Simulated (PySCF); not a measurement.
Gas-phase reaction: 2 vinylsilane ⇌ ethylsilane + H3SiCCH

Method: PySCF energies plus ideal-gas RRHO corrections (1 bar). † marks an energy on the PBE0/def2-TZVP geometry and frequencies; other levels use their own. MP2 and CCSD(T) freeze the core. 6-31G* has spherical d functions here. All species are closed-shell singlets. B3LYP is the form with VWN-RPA correlation. MP2 isn't extrapolated to the basis-set limit. CCSD(T) isn't extrapolated to the basis-set limit.

```csv
level,"ΔH°(298 K), kJ"
B3LYP/def2-TZVP†,21
CCSD(T)/def2-SVP†,16
HF/6-31G*,17
M06-2X/def2-TZVP†,11
MP2/def2-SVP†,-2
PBE/def2-SVP,___
PBE0/def2-SVP†,___
PBE0/def2-TZVP,20
r2SCAN/def2-TZVP†,___
ωB97M-V/def2-TZVP†,16
ωB97X-V/def2-TZVP†,___
```

Task: Some entries are withheld; supply them.

Result: 
- PBE/def2-SVP, ΔH°(298 K), kJ: 26
- PBE0/def2-SVP†, ΔH°(298 K), kJ: 23
- r2SCAN/def2-TZVP†, ΔH°(298 K), kJ: 18
- ωB97X-V/def2-TZVP†, ΔH°(298 K), kJ: 16
